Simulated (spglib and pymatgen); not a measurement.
**RbFe$_{2}$Te$_{3}$ in Cmcm**

Space group Cmcm (No. 63); a = 10.259 Å, b = 13.394 Å, c = 5.614 Å, α = β = γ = 90.00°

```csv
atom,site,symmetry,x,y,z
Rb,4c,m2m,0.0000,0.3478,0.2500
Fe,8e,2..,0.1239,0.0000,0.0000
Te,4c,m2m,0.0000,0.1337,0.7500
Te,8g,..m,0.2587,0.1219,0.2500
```

Problem. Decompose the zone-centre vibrations into irreducible representations and say which are IR or Raman active.

Solution. Point group mmm, 12 atoms in the primitive cell, 36 modes. Γ = 5Ag + 6B1g + 3B2g + 4B3g + 2Au + 5B1u + 6B2u + 5B3u. Acoustic: B1u + B2u + B3u. IR active: 4B1u + 5B2u + 4B3u. Raman active: 5Ag + 6B1g + 3B2g + 4B3g. Silent: 2Au. (Labels as in phonopy's character tables, standard setting.)

Coordinates from mp-15121 of the Materials Project (computed, not measured). (spglib and pymatgen; tolerance 0.01 Å.)
